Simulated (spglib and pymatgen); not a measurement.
The cell below is in an arbitrary setting: basis, origin, orientation and order of atoms are not standard.

```yaml
crystal:
  lattice:
    - [2.32379, 0.69452, 6.23078]
    - [3.18445, 13.48528, 2.28432]
    - [-2.84437, -1.03127, 7.13107]
  atoms:
    - { symbol: Cr, position: [0.82683, 0.94236, 0.54211] }
    - { symbol: Cr, position: [0.85653, 0.16176, 0.68431] }
    - { symbol: Cr, position: [0.74483, 0.48416, 0.20261] }
    - { symbol: Cr, position: [0.45613, 0.31076, 0.47411] }
    - { symbol: Cr, position: [0.92063, 0.88916, 0.02991] }
    - { symbol: Cr, position: [0.89093, 0.66976, 0.88771] }
    - { symbol: Cr, position: [0.00263, 0.34736, 0.36941] }
    - { symbol: Cr, position: [0.29133, 0.52076, 0.09791] }
    - { symbol: O, position: [0.18113, 0.36806, 0.81371] }
    - { symbol: O, position: [0.00753, 0.47316, 0.25521] }
    - { symbol: O, position: [0.56633, 0.46346, 0.75831] }
    - { symbol: O, position: [0.01943, 0.82546, 0.51401] }
    - { symbol: O, position: [0.72343, 0.67156, 0.81161] }
    - { symbol: O, position: [0.43533, 0.00966, 0.84211] }
    - { symbol: O, position: [0.74613, 0.80986, 0.06251] }
    - { symbol: O, position: [0.43733, 0.23366, 0.97301] }
    - { symbol: O, position: [0.87373, 0.91576, 0.28601] }
    - { symbol: O, position: [0.50003, 0.47856, 0.15131] }
    - { symbol: O, position: [0.00133, 0.02166, 0.50951] }
    - { symbol: O, position: [0.72803, 0.00606, 0.05801] }
    - { symbol: O, position: [0.73993, 0.35836, 0.31681] }
    - { symbol: O, position: [0.08443, 0.65456, 0.22101] }
    - { symbol: O, position: [0.31013, 0.59786, 0.59901] }
    - { symbol: O, position: [0.02403, 0.15996, 0.76041] }
    - { symbol: O, position: [0.66303, 0.17696, 0.35101] }
    - { symbol: O, position: [0.79003, 0.60596, 0.09091] }
    - { symbol: O, position: [0.24743, 0.35296, 0.42071] }
    - { symbol: O, position: [0.31213, 0.82186, 0.72991] }
    - { symbol: O, position: [0.95743, 0.22556, 0.48111] }
```

Question: What is the symmetry of this crystal? Give space group, standard cell and sites.

Answer: Triclinic, point group -1, Pearson symbol aP29; the primitive cell holds 29 atoms. Sites, in one of the equivalent choices of origin:

Space group P-1 (No. 2); a = 5.523 Å, b = 6.686 Å, c = 12.258 Å, α = 74.93°, β = 89.64°, γ = 78.12°

```
atom  site  symmetry       x       y       z
----  ----  --------  ------  ------  ------
Cr      2i         1  0.7069  0.6655  0.1050
Cr      2i         1  0.3477  0.1271  0.2540
Cr      2i         1  0.8482  0.1439  0.0684
Cr      2i         1  0.2705  0.7358  0.4734
O       2i         1  0.6176  0.0430  0.6059
O       2i         1  0.8183  0.2166  0.4097
O       2i         1  0.2698  0.3689  0.2558
O       2i         1  0.0882  0.1604  0.9426
O       2i         1  0.3038  0.3845  0.7612
O       2i         1  0.4246  0.7874  0.0477
O       2i         1  0.6147  0.0886  0.1902
O       2i         1  0.0378  0.7116  0.4061
O       2i         1  0.8025  0.4456  0.0628
O       2i         1  0.1309  0.0685  0.1821
O       1h        -1  0.5000  0.5000  0.5000
```

The structure is the DFT-relaxed one (GGA, GGA+U or r2SCAN) of Materials Project entry mp-558855. By spglib and pymatgen, symprec 0.01 Å.
